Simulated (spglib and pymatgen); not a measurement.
Space group P2₁/c (No. 14); a = 8.183 Å, b = 6.797 Å, c = 6.788 Å, α = γ = 90.00°, β = 99.55°

```tsv
atom	site	symmetry	x	y	z
Er	4e	1	0.1392	0.0530	0.2501
Er	4e	1	0.5751	0.1452	0.3236
S	4e	1	0.0757	0.7228	0.0308
S	4e	1	0.3191	0.3678	0.4211
O	4e	1	0.6164	0.4129	0.1498
```

Q: Generate every atomic position in the conventional cell.

A: 20 atoms, in fractional coordinates:

```csv
atom,x,y,z
Er,0.1392,0.0530,0.2501
Er,0.1392,0.4470,0.7501
Er,0.8608,0.5530,0.2499
Er,0.8608,0.9470,0.7499
Er,0.4249,0.6452,0.1764
Er,0.4249,0.8548,0.6764
Er,0.5751,0.1452,0.3236
Er,0.5751,0.3548,0.8236
S,0.0757,0.7228,0.0308
S,0.0757,0.7772,0.5308
S,0.9243,0.2228,0.4692
S,0.9243,0.2772,0.9692
S,0.3191,0.1322,0.9211
S,0.3191,0.3678,0.4211
S,0.6809,0.6322,0.5789
S,0.6809,0.8678,0.0789
O,0.3836,0.5871,0.8502
O,0.3836,0.9129,0.3502
O,0.6164,0.0871,0.6498
O,0.6164,0.4129,0.1498
```

Structure: Materials Project mp-8762, relaxed with DFT. Worked out with spglib and pymatgen to 0.01 Å.
